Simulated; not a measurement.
Reaction: C2H4O2 (SMILES OC(=O)C) → CHO2 (SMILES O=[C]O, doublet) + CH3 (SMILES [CH3], doublet) (the C-C bond breaks)
Each species at its own B3LYP-D3(BJ)/def2-TZVP minimum, one conformer.

Total energies in hartree. Radicals and triplets start from unrestricted determinants; spin-orbit coupling is neglected. Correlated methods leave the cores frozen. No relativity.

```tsv
species	HF/cc-pVTZ	CCSD(T)/cc-pVTZ	HF/cc-pVQZ	CCSD(T)/cc-pVQZ	CCSD(T)/cc-pVDZ	CCSDT(Q)/cc-pVDZ
1: C2H4O2 (SMILES CC(=O)O)	-227.90250	-228.75241	-227.91968	-228.82409	-228.51669	-228.51919
2: CHO2 (SMILES O=[C]O, doublet)	-188.20541	-188.83361	-188.22020	-188.89190	-188.64758	-188.65005
3: CH3 (SMILES [CH3], doublet)	-39.57748	-39.76098	-39.58026	-39.77245	-39.71583	-39.71634
```

Task: Work out the bond dissociation energy (electronic) in kcal/mol: take Hartree-Fock from cc-pVQZ, extrapolate the CCSD(T) correlation energy as X^-3 (X = 3, 4), and add CCSDT(Q) - CCSD(T) in cc-pVDZ. 1 hartree = 627.51 kcal/mol.

Result: 
Species 1: correlation (64·(-0.90441) - 27·(-0.84991))/37 = -0.94418; step -0.00250; E1 = -227.91968 + (-0.94418) + (-0.00250) = -228.86636
Species 2: correlation (64·(-0.67170) - 27·(-0.62820))/37 = -0.70344; step -0.00247; E2 = -188.22020 + (-0.70344) + (-0.00247) = -188.92611
Species 3: correlation (64·(-0.19219) - 27·(-0.18350))/37 = -0.19853; step -0.00051; E3 = -39.58026 + (-0.19853) + (-0.00051) = -39.77930
-1·E1 +1·E2 +1·E3 = 0.16095 hartree = 101.0 kcal/mol.
